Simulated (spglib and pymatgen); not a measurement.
**Tb₅Sb₃ in P6₃/mcm**

Space group P6₃/mcm (No. 193); a = b = 9.0022 Å, c = 6.3264 Å, α = β = 90.00°, γ = 120.00°

| atom | site | symmetry | x | y | z |
|---|---|---|---|---|---|
| Tb | 6g | m2m | 0.2481 | 0.2481 | 0.7500 |
| Tb | 4d | 3.2 | 0.3333 | 0.6667 | 0.0000 |
| Sb | 6g | m2m | 0.3873 | 0.3873 | 0.2500 |

Task: Generate every atomic position in the conventional cell.

Result: 16 atoms, in fractional coordinates:

```json
[
 {"atom": "Tb", "x": "0.0000", "y": "0.2481", "z": "0.2500"},
 {"atom": "Tb", "x": "0.0000", "y": "0.7519", "z": "0.7500"},
 {"atom": "Tb", "x": "0.2481", "y": "0.0000", "z": "0.2500"},
 {"atom": "Tb", "x": "0.2481", "y": "0.2481", "z": "0.7500"},
 {"atom": "Tb", "x": "0.7519", "y": "0.0000", "z": "0.7500"},
 {"atom": "Tb", "x": "0.7519", "y": "0.7519", "z": "0.2500"},
 {"atom": "Tb", "x": "0.3333", "y": "0.6667", "z": "0.0000"},
 {"atom": "Tb", "x": "0.3333", "y": "0.6667", "z": "0.5000"},
 {"atom": "Tb", "x": "0.6667", "y": "0.3333", "z": "0.0000"},
 {"atom": "Tb", "x": "0.6667", "y": "0.3333", "z": "0.5000"},
 {"atom": "Sb", "x": "0.0000", "y": "0.3873", "z": "0.7500"},
 {"atom": "Sb", "x": "0.0000", "y": "0.6127", "z": "0.2500"},
 {"atom": "Sb", "x": "0.3873", "y": "0.0000", "z": "0.7500"},
 {"atom": "Sb", "x": "0.3873", "y": "0.3873", "z": "0.2500"},
 {"atom": "Sb", "x": "0.6127", "y": "0.0000", "z": "0.2500"},
 {"atom": "Sb", "x": "0.6127", "y": "0.6127", "z": "0.7500"}
]
```

Structure: Materials Project mp-16230, relaxed with DFT. By spglib and pymatgen, symprec 0.01 Å.
